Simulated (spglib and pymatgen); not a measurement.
# CeZnGa3 in I-4m2

Space group I-4m2 (No. 119); a = b = 4.2828 Å, c = 10.7567 Å, α = β = γ = 90.00°

```
atom  site  symmetry       x       y       z
----  ----  --------  ------  ------  ------
Ce      2a      -4m2  0.0000  0.0000  0.0000
Zn      2d      -4m2  0.5000  0.0000  0.2500
Ga      4e      2mm.  0.0000  0.0000  0.3845
Ga      2c      -4m2  0.0000  0.5000  0.2500
```

Question: Expand the sites to the full conventional cell.

Answer: 10 atoms, in fractional coordinates:

| atom | x | y | z |
|---|---|---|---|
| Ce | 0.0000 | 0.0000 | 0.0000 |
| Ce | 0.5000 | 0.5000 | 0.5000 |
| Zn | 0.0000 | 0.5000 | 0.7500 |
| Zn | 0.5000 | 0.0000 | 0.2500 |
| Ga | 0.0000 | 0.0000 | 0.3845 |
| Ga | 0.0000 | 0.0000 | 0.6155 |
| Ga | 0.5000 | 0.5000 | 0.1155 |
| Ga | 0.5000 | 0.5000 | 0.8845 |
| Ga | 0.0000 | 0.5000 | 0.2500 |
| Ga | 0.5000 | 0.0000 | 0.7500 |

Coordinates from mp-1226471 of the Materials Project (computed, not measured). Analysis: spglib and pymatgen, 0.01 Å.
